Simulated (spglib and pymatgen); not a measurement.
# Rh3S4 structure problem

Rh3S4: monoclinic, a = 10.4173 Å, b = 10.8078 Å, c = 6.2657 Å, α = 90.00°, β = 107.92°, γ = 90.00°.

Task: Give the spacings of the planes (2 -1 -1) and (213) and the angle between them.

Result: d(2 -1 -1) = 4.204 Å, d(213) = 1.655 Å, angle between normals 102.6°; both lie in the zone [-1 -4 2].

Task: Compute d for (2 0 -1) and (-1 2 1) and their interplanar angle.

Result: d(2 0 -1) = 4.563 Å, d(-1 2 1) = 4.011 Å, angle between normals 127.0°; both lie in the zone [2 -1 4].

Task: Give the spacings of the planes (2 -2 3) and (112) and the angle between them.

Result: d(2 -2 3) = 1.600 Å, d(112) = 2.564 Å, angle between normals 31.2°; both lie in the zone [-7 -1 4].

Structure: Materials Project mp-29841, relaxed with DFT. (spglib and pymatgen; tolerance 0.01 Å.)
